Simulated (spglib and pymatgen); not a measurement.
A powder of Sc₆Al₁₆Pd₇ is cubic.

Simulated powder pattern, Cu Kα1, λ = 1.54056 Å (kinematic, ideal powder, no thermal factors, no anomalous dispersion; the 18 strongest lines at most, above 1 %, up to 2θ = 90°):

```csv
2θ (°),I/Imax (%)
23.76,7.6
24.83,58
28.75,41
31.39,12
35.40,16
37.63,22
41.10,100
43.08,11
43.72,6.5
48.62,50
50.93,8.1
59.53,11
65.51,17
67.43,13
74.90,19
76.27,8.2
80.32,18
89.20,7.1
```

**Question.** What lattice and cell parameters give these lines?

**Answer.** Centring F, a = b = c = 12.412 Å, α = β = γ = 90.00°. Lines: 23.76° (311), 24.83° (222), 28.75° (400), 31.39° (331), 35.40° (422), 37.63° (333)+(511), 41.10° (440), 43.08° (531), 43.72° (442)+(600), 48.62° (622), 50.93° (444), 59.53° (800), 65.51° (662), 67.43° (840), 74.90° (844), 76.27° (933)+(771), 80.32° (10 2 2)+(666), 89.20° (880). The structure behind the pattern has space group Fm-3m (No. 225); the lines alone need not fix it.

Coordinates from mp-1194261 of the Materials Project (computed, not measured). Worked out with spglib and pymatgen to 0.01 Å.
